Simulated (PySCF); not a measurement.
Homolysis of single bonds, series Al Br-NH2. Gas-phase values, no solvent. Strings in code marks are SMILES.

The dipole moment from two functionals at the same geometries (PBE0-D3(BJ)/def2-TZVP), both in PySCF: PBE-D3(BJ)/def2-TZVP and ωB97X-D3(BJ)/def2-TZVP. 

```json
[
 {"species": "whole molecule (`[Br][Al]([Br])[Br]`)", "ωB97X-D3(BJ)/def2-TZVP (D)": "0.00"},
 {"species": "radical fragment (`[Br][Al][Br]`)", "ωB97X-D3(BJ)/def2-TZVP (D)": "1.40"},
 {"species": "whole molecule (`[NH2][Al]([Br])[Br]`)", "ωB97X-D3(BJ)/def2-TZVP (D)": "2.28"},
 {"species": "radical fragment (`[NH2]`)", "ωB97X-D3(BJ)/def2-TZVP (D)": "1.97"},
 {"species": "radical fragment (`[Br][Al][NH2]`)", "ωB97X-D3(BJ)/def2-TZVP (D)": "2.43"},
 {"species": "whole molecule (`[NH2][Al]([Br])[NH2]`)", "ωB97X-D3(BJ)/def2-TZVP (D)": "2.61"},
 {"species": "radical fragment (`[NH2][Al][NH2]`)", "ωB97X-D3(BJ)/def2-TZVP (D)": "0.85"},
 {"species": "whole molecule (`[NH2][Al]([NH2])[NH2]`)", "ωB97X-D3(BJ)/def2-TZVP (D)": "0.00"}
]
```

Q: What does PBE-D3(BJ)/def2-TZVP give for each?

A: 
- whole molecule (`[Br][Al]([Br])[Br]`): 0.00
- radical fragment (`[Br][Al][Br]`): 1.18
- whole molecule (`[NH2][Al]([Br])[Br]`): 2.24
- radical fragment (`[NH2]`): 1.91
- radical fragment (`[Br][Al][NH2]`): 2.31
- whole molecule (`[NH2][Al]([Br])[NH2]`): 2.54
- radical fragment (`[NH2][Al][NH2]`): 0.92
- whole molecule (`[NH2][Al]([NH2])[NH2]`): 0.00
Over these rows, drawn at random from the members with no instability flagged (it was tested for open shells, ions and some series alone), PBE minus ωB97X-D3(BJ): mean -0.06 D, from -0.22 D to +0.07 D.
